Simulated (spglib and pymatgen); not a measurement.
CeNi2B2C in I4/mmm

Space group I4/mmm (No. 139); a = b = 3.6306 Å, c = 10.1860 Å, α = β = γ = 90.00°

| atom | site | symmetry | x | y | z |
|---|---|---|---|---|---|
| Ce | 2a | 4/mmm | 0.0000 | 0.0000 | 0.0000 |
| Ni | 4d | -4m2 | 0.0000 | 0.5000 | 0.2500 |
| B | 4e | 4mm | 0.0000 | 0.0000 | 0.3530 |
| C | 2b | 4/mmm | 0.0000 | 0.0000 | 0.5000 |

What layers does a cut along (110) meet, and what is the surface unit cell?

Surface mesh 5.134 Å × 5.703 Å, angle 116.8°, area 26.15 Å². The stacking repeats (up to a lateral shift) every 2.567 Å. Layers (atoms within 0.1 Å grouped), per mesh:

```json
[
 {"layer": "1", "height (Å)": "0.00", "atoms": "Ni2", "gap to next (Å)": "1.28"},
 {"layer": "2", "height (Å)": "1.28", "atoms": "B2 C Ce", "gap to next (Å)": "1.28"}
]
```

Coordinates from mp-10860 of the Materials Project (computed, not measured). (spglib and pymatgen; tolerance 0.01 Å.)
